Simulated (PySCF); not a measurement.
Gas-phase reaction: 2 AlCH3 + 4 CH + 4 HF → 2 Al(CH3)F2 + C4H8 (trans-2-butene)

Computed with PySCF and rigid-rotor harmonic-oscillator thermochemistry at 1 bar. † marks an energy on the PBE0/def2-TZVP geometry and frequencies; other levels use their own. 6-31G* has spherical d functions here. Open shells (unrestricted): CH (multiplicity 2, electronic degeneracy 4); the rest are closed-shell singlets. Spin-orbit splitting is ignored; it lowers the true energy and changes the entropy of CH. B3LYP is the form with VWN-RPA correlation. Methyl groups turn as free rotors in Al(CH3)F2. AlCH3, Al(CH3)F2: computed as isolated molecules; such fragments, hydroxides, amides, oligomers or adducts are transient or little studied in the gas. The harmonic model lacks anharmonicity and excited electronic states, which grow with temperature; levels with a mode under 35 cm⁻¹ are left out. Internal rotation in C4H8 (trans-2-butene) is treated as a harmonic vibration of one conformer, which makes the entropy rough. Warning, spin contamination: CH (B3LYP/def2-TZVP†, BLYP/def2-TZVP†, M06-2X/def2-TZVP†, PBE0/def2-TZVP, r2SCAN/def2-TZVP†, ωB97M-V/def2-TZVP†, ωB97X-V/def2-TZVP†).

```tsv
level	ΔE electronic, kJ	ΔH°(298 K), kJ	ΔS°(298 K), J/K	ΔG°(1000 K), kJ
B3LYP/6-31G*	-3624	-3505	-997	-2485
B3LYP/def2-TZVP†	-3430	-3319	-995	-2302
BLYP/def2-TZVP†	-3386	-3275	-995	-2258
M06-2X/def2-TZVP†	-3506	-3395	-995	-2378
PBE0/def2-TZVP	-3531	-3420	-995	-2403
r2SCAN/def2-TZVP†	-3576	-3465	-995	-2448
ωB97M-V/def2-TZVP†	-3489	-3378	-995	-2361
ωB97X-V/def2-TZVP†	-3521	-3410	-995	-2393
```
ΔH° is lowest at B3LYP/6-31G* and highest at BLYP/def2-TZVP†. No reference value is set beside these.
